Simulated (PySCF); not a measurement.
Al₂Cl₂H₄, neutral, multiplicity 1. Atoms are numbered in the order given.

```xyz
8

Al     0.0000     0.0000     1.6427
Al     0.0000     0.0000    -1.6427
Cl     0.0000     1.6366     0.0000
H     -1.4169     0.0000     2.3333
H      1.4169     0.0000     2.3333
Cl     0.0000    -1.6366     0.0000
H     -1.4169     0.0000    -2.3333
H      1.4169     0.0000    -2.3333
```

Geometry optimised at PBE0-D3(BJ)/def2-SVP. The isomer is the one that the SMILES or the coordinates give; other isomers of the formula were not compared.

Calculation: M06-2X/def2-TZVP in PySCF.

Symmetry labels are those of the subgroup D2h that the program uses (full group D2h).

Question: List the valence orbital energies around the gap with their symmetry. (An estimate is asked for; the answer gives what the named calculation found.)

Answer: 
| orbital | symmetry | energy (eV) |
|---|---|---|
| HOMO−7 | B3g | -12.90 |
| HOMO−6 | B3u | -12.38 |
| HOMO−5 | Ag | -11.70 |
| HOMO−4 | B2u | -11.69 |
| HOMO−3 | B1g | -11.55 |
| HOMO−2 | B1u | -10.79 |
| HOMO−1 | B2g | -10.07 |
| HOMO | B3u | -9.59 |
| LUMO | B2u | -0.30 |
| LUMO+1 | B1u | 0.82 |
| LUMO+2 | Ag | 0.85 |
| LUMO+3 | B3g | 1.05 |
